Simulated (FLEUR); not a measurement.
**MnZn: two couplings from three orders, and a test**

Can a spin model with two couplings foretell the energy of a further order of MnZn?

Program: FLEUR MaX-R8.1. Level of theory: PBE; all-electron FLAPW, Dirac cores, scalar-relativistic bands. Results are calculated unless marked as measured.

## 1. The starting structure

The structure is cubic, space group Pm-3m (No. 221). Conventional cell: a = 3.070 Å, b = 3.070 Å, c = 3.070 Å, α = 90.00°, β = 90.00°, γ = 90.00°. Nearest to Mn lie 8 Zn at 2.66 Å. Nearest to Zn lie 8 Mn at 2.66 Å. Farther neighbours are not listed.

Structure file:

```xyz
2
Lattice="3.0700 0.0000 0.0000 0.0000 3.0700 0.0000 0.0000 0.0000 3.0700" Properties=species:S:1:pos:R:3 pbc="T T T"
Mn    0.0000    0.0000    0.0000
Zn    1.5350    1.5350    1.5350
```

## 2. The parallel order

All energies count from this run.

inpgen writes inp.xml from crystal.txt; cutoffs, mixing, functional, smearing and local orbitals are then set in the file. The k list default-1 (kpts.xml, not shown) is a Γ-centred 10×10×10 mesh; where the ranks do not divide the number of points, some are split in two of half the weight.

Contents of inp.xml:

```
<?xml version="1.0" encoding="UTF-8" standalone="no"?>
<fleurInput fleurInputVersion="0.39">
   <comment>
      MnZn
   </comment>
   <calculationSetup>
      <cutoffs Kmax="3.6" Gmax="10.8" GmaxXC="10.8" numbands="0"/>
      <scfLoop itmax="90" minDistance="0.00002" maxIterBroyd="15" imix="Anderson" alpha="0.05" precondParam="0.0" spinf="2.0" sdNocoIR="T"/>
      <coreElectrons ctail="T" frcor="F" kcrel="0" coretail_lmax="0"/>
      <xcFunctional name="pbe" relativisticCorrections="F"/>
      <magnetism jspins="2"/>
      <soc l_soc="F" theta="0.0" phi="0.0" spav="F"/>
      <expertModes spex="0" secvar="F"/>
      <geometryOptimization l_f="F" forcealpha="1.0" forcemix="BFGS" epsdisp="0.00001" epsforce="0.00001"/>
      <ldaU l_linMix="F" mixParam="0.05" spinf="1.0"/>
   </calculationSetup>
   <cell>
      <bzIntegration valenceElectrons="27.0" mode="hist" fermiSmearingEnergy="0.00183747">
         <kPointListSelection listName="default-1"/>
         <xi:include xmlns:xi="http://www.w3.org/2001/XInclude" href="kpts.xml"> </xi:include>
      </bzIntegration>
      <xi:include xmlns:xi="http://www.w3.org/2001/XInclude" href="sym.xml"> </xi:include>
      <bulkLattice scale="1.0">
         <bravaisMatrix>
            <row-1>    5.8014592025219995     0.0000000000000000     0.0000000000000000</row-1>
            <row-2>    0.0000000000000000     5.8014592025219995     0.0000000000000000</row-2>
            <row-3>    0.0000000000000000     0.0000000000000000     5.8014592025219995</row-3>
         </bravaisMatrix>
      </bulkLattice>
   </cell>
   <atomSpecies>
      <species name="Manganese 3.500" element="Mn" atomicNumber="25">
         <mtSphere radius="2.45" gridPoints="811" logIncrement="0.015"/>
         <atomicCutoffs lmax="10" lnonsphr="8"/>
         <electronConfig flipSpins="F">
            <coreConfig>(1s1/2) (2s1/2) (2p1/2) (2p3/2)</coreConfig>
            <valenceConfig>(3s1/2) (3p1/2) (3p3/2) (4s1/2) (3d3/2) (3d5/2)</valenceConfig>
            <stateOccupation state="(3d3/2)" spinUp="1.25" spinDown="0.75"/>
            <stateOccupation state="(3d5/2)" spinUp="3.0" spinDown="0.0"/>
         </electronConfig>
         <energyParameters s="4" p="4" d="3" f="4"/>
         <lo type="SCLO" l="0" n="3" eDeriv="0"/>
         <lo type="SCLO" l="1" n="3" eDeriv="0"/>
      </species>
      <species name="Zinc (Zn)" element="Zn" atomicNumber="30">
         <mtSphere radius="2.45" gridPoints="811" logIncrement="0.015"/>
         <atomicCutoffs lmax="10" lnonsphr="8"/>
         <electronConfig flipSpins="F">
            <coreConfig>(1s1/2) (2s1/2) (2p1/2) (2p3/2) (3s1/2) (3p1/2) (3p3/2)</coreConfig>
            <valenceConfig>(4s1/2) (3d3/2) (3d5/2)</valenceConfig>
         </electronConfig>
         <energyParameters s="4" p="4" d="3" f="4"/>
      </species>
   </atomSpecies>
   <atomGroups>
      <atomGroup species="Manganese 3.500">
         <relPos label="                   1">.0000000000 .0000000000 .0000000000</relPos>
         <force calculate="T" relaxXYZ="TTT"/>
      </atomGroup>
      <atomGroup species="Zinc (Zn)">
         <relPos label="                   2">1.000/2.000 1.000/2.000 1.000/2.000</relPos>
         <force calculate="T" relaxXYZ="TTT"/>
      </atomGroup>
   </atomGroups>
   <output dos="F" band="F" slice="F">
      <bandDOS minEnergy="-.5*Htr" maxEnergy="0.5*Htr" sigma="0.015" storeEVData="T"/>
      <plotting iplot="0" polar="F">
         <plot TwoD="T" vec1="  1.0  0.0  0.0" vec2="  0.0  1.0  0.0" vec3="  0.0  0.0  1.0" zero="  0.0  0.0  0.0" file="plot"/>
      </plotting>
      <moessbauerParams electricFieldGradient="F" isomerShift="F" coreHyperfine="F" valenceHyperfine="F"/>
   </output>
</fleurInput>
```

Contents of crystal.txt:

```
MnZn
&input film=F cartesian=F /
3.07000000000  0.00000000000  0.00000000000
0.00000000000  3.07000000000  0.00000000000
0.00000000000  0.00000000000  3.07000000000
1.8897261246
1.0 1.0 1.0

2
25 0.00000000000  0.00000000000  0.00000000000 : 3.500
30 0.50000000000  0.50000000000  0.50000000000

&kpt div1=10 div2=10 div3=10 gamma=T /
```

Launch:

```sh
> OMP_NUM_THREADS=1 inpgen -f crystal.txt > inpgen.log  # inp.xml is then edited as shown
> OMP_NUM_THREADS=1 mpirun -n 4 fleur_MPI > fleur.log
```

The program printed:

```text
Welcome to FLEUR        (www.flapw.de)
      MaX-Release 8.1          (www.max-centre.eu)

 ========== k-point set info ==========
 Selected k-point list: default-1
 k-point list type: mesh
 10 x 10 x 10
 Number of k points: 56

 [... set-up left out ...]
 Iteration:     1   Distance:      15.83880543 me/bohr^3
 Iteration:     2   Distance:      11.26588247 me/bohr^3
 Iteration:     3   Distance:       5.10578974 me/bohr^3
 Iteration:     4   Distance:       4.32676479 me/bohr^3
 Iteration:     5   Distance:       2.65738070 me/bohr^3
[...]
<sumOfEigenvalues value="    -1700.3722802523">
               <coreElectrons value="-1688.0196211946"/>
               <valenceElectrons value="-12.3526590578"/>
            </sumOfEigenvalues>
         [... left out ...]
            <freeEnergy value="-2954.7729805784"/>
            <extrapolationTo0K value="-2954.7728018576"/>
         </totalEnergy>
         <densityConvergence units="me/bohr^3">
            <chargeDensity spin="1" distance="0.0000007969"/>
            <chargeDensity spin="2" distance="0.0000008061"/>
            <overallChargeDensity distance="0.0000008455"/>
            <spinDensity distance="0.0000013619"/>
         </densityConvergence>
      </iteration>
```

Wall time 25 s (4 MPI ranks of Intel Xeon Platinum 8259CL at 2.50GHz (Skylake/Cascade Lake), shared host); peak memory 0.26 GiB; 97 s of CPU time.

Spin moment in the muffin-tin sphere by atom:

```csv
atom,spin moment in the muffin-tin sphere (μB)
Mn1,3.23
Zn2,-0.09
```

Read from the output:

```yaml
free_energy: -80403.4688 eV
program_s_band_gap_on_this_mesh_in_a_metal_only_a_level_spacing: 0.03260 eV
magnetization: 3.122 μB
final_state: ferromagnetic, with opposed induced moments
```

After 27 cycles the largest moment stands at 3.23 μB.

## 3. The orders used for the fit

The other orders were run with the same settings, on meshes that hold the same points. Free energies are divided by the number of Mn atoms; q is in fractions of the reciprocal vectors of the first run's cell.

```csv
order,atoms,mesh,free energy (eV),eV per Mn,largest moment (μB)
F +,2,10×10×10,-80403.4688,-80403.4688,3.23
"AF q=(0,1/2,1/2) +-",4,10×5×10,-160806.6002,-80403.3001,3.42
"AF q=(1/2,1/2,1/2) +-",4,5×10×10,-160807.0414,-80403.5207,3.54
```

## 4. Counting neighbours

With E = −Σ J e_i·e_j over ordered pairs of unit vectors, turning a neighbour from parallel to opposed costs 2J a Mn atom. So an order lies 2 Σ n J over the parallel one, n being the opposed neighbours in each shell.

```
shell  distance (Å)  neighbours  opposed in AF q=(0,1/2,1/2) +-  opposed in AF q=(1/2,1/2,1/2) +-  opposed in AF q=(0,0,1/2) +-
   J1          3.07           6                               4                                 6                             2
   J2          4.34          12                               8                                 0                             8
   J3          5.32           8                               0                                 8                             8
```

Only J1 and J2 are kept.

## 5. Solving

```
2 × 4 × J1 + 2 × 8 × J2 = +168.7 meV    (AF q=(0,1/2,1/2) +-)
2 × 6 × J1 = -51.9 meV    (AF q=(1/2,1/2,1/2) +-)
J1 = -4.32 meV
J2 = +12.71 meV
```

## 6. The test

The couplings now give the orders that were left out:

```
2 × 2 × (-4.32) + 2 × 8 × (+12.71) = +186.1 meV    (AF q=(0,0,1/2) +-)
```

The runs themselves:

| order | atoms | mesh | free energy (eV) | eV per Mn | largest moment (μB) | over the parallel order (meV) | foretold (meV) |
| --- | --- | --- | --- | --- | --- | --- | --- |
| AF q=(0,0,1/2) +- | 4 | 10×10×5 | -160806.8270 | -80403.4135 | 3.44 | +55.3 | +186.1 |

## 7. What came out

```json
{
  "J1 (Mn–Mn at 3.07 Å)": "-4.32 meV",
  "J2 (Mn–Mn at 4.34 Å)": "12.7 meV",
  "largest miss on the orders left out": "131 meV"
}
```

**Reading.** The model misses the order left out by 131 meV, 78 % of the largest distance from the parallel order, so it fails: these couplings alone don't describe the crystal. The largest moments of the orders differ by 8.9 % of the greatest. Shells that were dropped are folded into the couplings or show in the miss.

[Logs and program files are shortened in this print: banners, set-up blocks, solver, clock and traceback lines can be left out without a mark of their own.]

[Logs are printed without paths, hosts, clocks, repeated set-up lines and the standing remarks that a program may print on its own settings, such as how far it seeks lower states.]

[Hosts, paths, dates, database ids (printed as entryN), source tags and the programs' standing remarks are cut or masked in the printed files.]

[Where a cell is said to come from a database of computed structures, the database is the Materials Project.]
